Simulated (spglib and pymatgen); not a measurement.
## Fe3Rh: one structure

```yaml
crystal:
  lattice:
    - [0.00000, 2.93040, 2.93040]
    - [2.93040, 0.00000, 2.93040]
    - [2.93040, 2.93040, 0.00000]
  atoms:
    - { symbol: Fe, position: [0.75000, 0.75000, 0.75000] }
    - { symbol: Fe, position: [0.25000, 0.25000, 0.25000] }
    - { symbol: Fe, position: [0.00000, 0.00000, 0.00000] }
    - { symbol: Rh, position: [0.50000, 0.50000, 0.50000] }
```

Convert this structure to an XYZ file.


```xyz
4
Lattice="0.0000 2.9304 2.9304 2.9304 0.0000 2.9304 2.9304 2.9304 0.0000" Properties=species:S:1:pos:R:3 pbc="T T T"
Fe     4.3956     4.3956     4.3956
Fe     1.4652     1.4652     1.4652
Fe     0.0000     0.0000     0.0000
Rh     2.9304     2.9304     2.9304
```

The structure is the DFT-relaxed one (GGA, GGA+U or r2SCAN) of Materials Project entry mp-1184364. By spglib and pymatgen, symprec 0.01 Å.
